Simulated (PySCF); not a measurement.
Gas-phase reaction: 6 F + 2 C2F5 + C4H8 (trans-2-butene) → 4 CH2FCF3

Computed with PySCF and rigid-rotor harmonic-oscillator thermochemistry at 1 bar. † marks an energy on the PBE0/def2-TZVP geometry and frequencies; other levels use their own. Open shells (unrestricted): F (multiplicity 2, electronic degeneracy 6), C2F5 (multiplicity 2); the rest are closed-shell singlets. Spin-orbit splitting is ignored; it lowers the true energy and changes the entropy of F. B3LYP is the form with VWN-RPA correlation. C2F5: computed as isolated molecules; such fragments, hydroxides, amides, oligomers or adducts are transient or little studied in the gas. The harmonic model lacks anharmonicity and excited electronic states, which grow with temperature; levels with a mode under 35 cm⁻¹ are left out. Internal rotation in C2F5, C4H8 (trans-2-butene), CH2FCF3 is treated as a harmonic vibration of one conformer, which makes the entropy rough.

ΔH° and ΔS° at 298 K: B3LYP/def2-TZVP† -2231 kJ, -672 J/K; BLYP/def2-TZVP† -2267 kJ, -672 J/K; HF/def2-TZVP† -1460 kJ, -672 J/K; PBE/def2-SVP -2457 kJ, -672 J/K; PBE0/def2-QZVP† -2253 kJ, -672 J/K; PBE0/def2-SVP† -2308 kJ, -672 J/K.

**Question.** With the heat capacities included, give log10 K (1 bar) at 500, 800, 1200, 1400, 2500 K from B3LYP/def2-TZVP†, BLYP/def2-TZVP†, HF/def2-TZVP†, PBE/def2-SVP, PBE0/def2-QZVP†, PBE0/def2-SVP†.

**Answer.** 
```csv
T (K),B3LYP/def2-TZVP†,BLYP/def2-TZVP†,HF/def2-TZVP†,PBE/def2-SVP,PBE0/def2-QZVP†,PBE0/def2-SVP†
500,197.7,201.4,117.1,221.3,199.9,205.7
800,109.8,112.1,59.4,124.5,111.2,114.8
1200,60.9,62.4,27.3,70.7,61.8,64.2
1400,46.9,48.2,18.1,55.3,47.7,49.7
2500,10.0,10.7,-6.1,14.7,10.4,11.6
```
